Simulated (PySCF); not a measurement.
Ligand exchange on a metal centre used in film growth or etching (Sc N(CH3)2-Br). Isolated molecules, 0 K electronic values unless said otherwise. One relaxed conformer stands for each flexible species; it need not be the lowest.

The charge on the central atom (meta-Löwdin) from two functionals at the same geometries (PBE-D3(BJ)/def2-SVP), both in PySCF: PBE-D3(BJ)/def2-TZVP and B3LYP-D3(BJ)/def2-TZVP. B3LYP has the VWN-RPA correlation part, as in Gaussian. 

```tsv
species	PBE-D3(BJ)/def2-TZVP (e)
0 of 3 N(CH3)2 replaced by Br ([Sc(N(CH3)2)3])	1.03
1 of 3 N(CH3)2 replaced by Br	1.05
2 of 3 N(CH3)2 replaced by Br ([Sc(N(CH3)2)(Br)2])	1.09
3 of 3 N(CH3)2 replaced by Br	1.12
```

**Question.** What does B3LYP-D3(BJ)/def2-TZVP give for each?

**Answer.** 
- 0 of 3 N(CH3)2 replaced by Br ([Sc(N(CH3)2)3]): 1.14
- 1 of 3 N(CH3)2 replaced by Br: 1.16
- 2 of 3 N(CH3)2 replaced by Br ([Sc(N(CH3)2)(Br)2]): 1.20
- 3 of 3 N(CH3)2 replaced by Br: 1.23
Over these rows, drawn at random from the members with no instability flagged (it was tested for open shells, ions and some series alone), PBE minus B3LYP-D3(BJ): mean -0.11 e, from -0.11 e to -0.10 e.
